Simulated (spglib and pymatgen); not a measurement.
An unreduced description of a crystal follows.

```
Nb3AlCr8
1.0
   16.08096    -1.69528    -0.38031
  -15.43082    -0.16649     4.84540
   -7.59263    -2.50122     2.73064
Al Cr Nb
1 8 3
Direct
  0.53483   0.28443   0.79078
  0.09703   0.28443   0.72948
  0.09953   0.78688   0.22608
  0.09703   0.78533   0.72768
  0.59708   0.28443   0.22608
  0.34723   0.28443   0.97838
  0.59613   0.78353   0.72948
  0.59708   0.78198   0.23098
  0.84726   0.28443   0.47834
  0.03479   0.28443   0.29081
  0.65823   0.28443   0.66738
  0.16089   0.28443   0.16471
```

Problem. What is the symmetry of this crystal? Give space group, standard cell and sites.

Solution. Trigonal, point group 3m, Pearson symbol hR12; the primitive cell holds 12 atoms. Sites, in one of the equivalent choices of origin:

Space group R3m, hexagonal axes (No. 160); a = 4.8812 Å, b = 4.8812 Å, c = 23.8907 Å, α = 90.00°, β = 90.00°, γ = 120.00°

```tsv
atom	site	symmetry	x	y	z
Al	3a	3m	0.0000	0.0000	0.8751
Nb	3a	3m	0.0000	0.0000	0.3751
Nb	3a	3m	0.0000	0.0000	0.9985
Nb	3a	3m	0.0000	0.0000	0.5012
Cr	9b	.m	0.1670	0.3339	0.2703
Cr	9b	.m	0.3350	0.1675	0.1048
Cr	3a	3m	0.0000	0.0000	0.1875
Cr	3a	3m	0.0000	0.0000	0.6875
```

The structure is the DFT-relaxed one (GGA, GGA+U or r2SCAN) of Materials Project entry mp-1220664. Analysis: spglib and pymatgen, 0.01 Å.
